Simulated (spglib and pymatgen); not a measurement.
# Li₂TiO₃ structure problem

An unreduced description of a crystal follows.

```yaml
crystal:
  lattice:
    - [0.13267, -5.16769, 0.07027]
    - [5.78055, -1.88398, 4.64333]
    - [-4.55293, 7.84829, -0.01250]
  atoms:
    - { symbol: Li, position: [0.44170, 0.35751, 0.69478] }
    - { symbol: Li, position: [0.94170, 0.85751, 0.35478] }
    - { symbol: Li, position: [0.44170, 0.35751, 0.35478] }
    - { symbol: Li, position: [0.94170, 0.85751, 0.69478] }
    - { symbol: O, position: [0.19170, 0.60751, 0.02478] }
    - { symbol: O, position: [0.69170, 0.10751, 0.67243] }
    - { symbol: O, position: [0.69170, 0.10751, 0.37713] }
    - { symbol: O, position: [0.19170, 0.60751, 0.37713] }
    - { symbol: O, position: [0.19170, 0.60751, 0.67243] }
    - { symbol: O, position: [0.69170, 0.10751, 0.02478] }
    - { symbol: Ti, position: [0.44170, 0.35751, 0.02478] }
    - { symbol: Ti, position: [0.94170, 0.85751, 0.02478] }
```

Problem. Determine the space group and list the independent atoms.

Solution. Orthorhombic, point group mmm, Pearson symbol oI12; the primitive cell holds 6 atoms. Sites, in one of the equivalent choices of origin:

Space group Immm (No. 71); a = 2.947 Å, b = 3.987 Å, c = 9.073 Å, α = β = γ = 90.00°

```
atom  site  symmetry       x       y       z
----  ----  --------  ------  ------  ------
Li      4i       mm2  0.0000  0.0000  0.3300
Ti      2a       mmm  0.0000  0.0000  0.0000
O       2d       mmm  0.0000  0.5000  0.0000
O       4j       mm2  0.5000  0.0000  0.1477
```

Structure: Materials Project mp-1222656, relaxed with DFT. Analysis: spglib and pymatgen, 0.01 Å.
